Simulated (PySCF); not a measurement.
Gas-phase reaction: SnBr4 + 2 H2 ⇌ SnH4 + 2 Br2

Method: PySCF energies plus ideal-gas RRHO corrections (1 bar). † marks an energy on the PBE0/def2-TZVP geometry and frequencies; other levels use their own. MP2 and CCSD(T) freeze the core. All species are closed-shell singlets. Sn: scalar-relativistic def2 core potential, no spin-orbit coupling. Br: all electrons, no relativistic terms. MP2 isn't extrapolated to the basis-set limit. CCSD(T) isn't extrapolated to the basis-set limit.

```json
[
 {"level": "BLYP/def2-TZVP†", "ΔH°(298 K), kJ": "491"},
 {"level": "CCSD(T)/def2-SVP†", "ΔH°(298 K), kJ": "[?]"},
 {"level": "M06-2X/def2-TZVP†", "ΔH°(298 K), kJ": "590"},
 {"level": "MP2/def2-SVP†", "ΔH°(298 K), kJ": "[?]"},
 {"level": "PBE/def2-TZVP†", "ΔH°(298 K), kJ": "507"},
 {"level": "PBE0/def2-QZVP†", "ΔH°(298 K), kJ": "521"},
 {"level": "PBE0/def2-TZVP", "ΔH°(298 K), kJ": "524"},
 {"level": "LDA/def2-TZVP†", "ΔH°(298 K), kJ": "501"},
 {"level": "ωB97M-V/def2-TZVP†", "ΔH°(298 K), kJ": "[?]"},
 {"level": "ωB97X-V/def2-TZVP†", "ΔH°(298 K), kJ": "[?]"}
]
```

Complete the blanks.


- CCSD(T)/def2-SVP†, ΔH°(298 K), kJ: 540
- MP2/def2-SVP†, ΔH°(298 K), kJ: 589
- ωB97M-V/def2-TZVP†, ΔH°(298 K), kJ: 534
- ωB97X-V/def2-TZVP†, ΔH°(298 K), kJ: 534
